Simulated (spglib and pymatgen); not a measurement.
Sr2GeO4 in P2₁/c

```cif
data_Ge4O16Sr8
_chemical_formula_sum 'Sr8 Ge4 O16'
_space_group_name_H-M_alt 'P21/c'
_space_group_IT_number 14
_space_group_name_Hall '-P 2ybc'
_cell_length_a 5.84894
_cell_length_b 7.22580
_cell_length_c 11.10986
_cell_angle_alpha 90.000
_cell_angle_beta 116.973
_cell_angle_gamma 90.000
loop_
_atom_site_label
_atom_site_type_symbol
_atom_site_symmetry_multiplicity
_atom_site_Wyckoff_symbol
_atom_site_fract_x
_atom_site_fract_y
_atom_site_fract_z
_atom_site_occupancy
Sr1 Sr 4 e 0.29952 0.15297 0.07099 1
Sr2 Sr 4 e 0.01962 0.99700 0.30029 1
Ge1 Ge 4 e 0.34724 0.71672 0.08245 1
O1 O 4 e 0.27615 0.48187 0.06088 1
O2 O 4 e 0.73555 0.16992 0.07425 1
O3 O 4 e 0.14377 0.82959 0.13870 1
O4 O 4 e 0.32628 0.25257 0.30746 1
```

Task: Decompose the zone-centre vibrations into irreducible representations and say which are IR or Raman active.

Result: Point group 2/m, 28 atoms in the primitive cell, 84 modes. Γ = 21Ag + 21Bg + 21Au + 21Bu. Acoustic: Au + 2Bu. IR active: 20Au + 19Bu. Raman active: 21Ag + 21Bg. Silent: none. (Labels as in phonopy's character tables, standard setting.)

Task: Which tensor components does the point group allow?

Result: 
```
Item                                                                                                        Result
------------------------  ----------------------------------------------------------------------------------------
Point group                                                                                                    2/m
Centre of inversion                                                                                            yes
Chiral (Sohncke) group                                                                                          no
Spontaneous polarisation                                                                                 forbidden
Dielectric tensor                                                       4 independent; non-zero ε11, ε22, ε33, ε13
Piezoelectric tensor                                                                                      all zero
Elastic tensor            13 independent; non-zero C11, C12, C13, C15, C22, C23, C25, C33, C35, C44, C46, C55, C66
```

(Cartesian frame: b along y, a along x; Voigt indices.)

Structure: Materials Project mp-542085, relaxed with DFT. (spglib and pymatgen; tolerance 0.01 Å.)
